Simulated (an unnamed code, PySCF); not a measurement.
This singlet lies 1.08 eV below the relaxed triplet at the level composite: frozen-core CCSD(T) with HF/cc-pVQZ and the correlation energy extrapolated as X^-3 from cc-pVTZ and cc-pVQZ, plus CCSDT(Q) minus CCSD(T) in cc-pVDZ // B3LYP-D3(BJ)/def2-TZVP (unnamed code).

B3LYP has the VWN-RPA correlation part, as in Gaussian. 

Cartesian coordinates (Å):
```xyz
6

Si     1.0761    -0.0831    -0.0262
Si    -1.0761     0.0831     0.0262
H      1.8508     0.1931     1.2026
H      1.8003     0.3112    -1.2535
H     -1.8003    -0.3112     1.2535
H     -1.8508    -0.1930    -1.2026
```
Charge 0, spin multiplicity 1.

### Question
What is the computed LUMO, HOMO–LUMO gap, dipole moment, HOMO and total energy (PySCF with B3LYP-D3(BJ)/def2-TZVP)?

### Answer

* **LUMO**: -2.30 eV
* **HOMO–LUMO gap**: 3.65 eV
* **dipole moment**: 0.00 D
* **HOMO**: -5.95 eV
* **total energy**: -581.3886 Ha
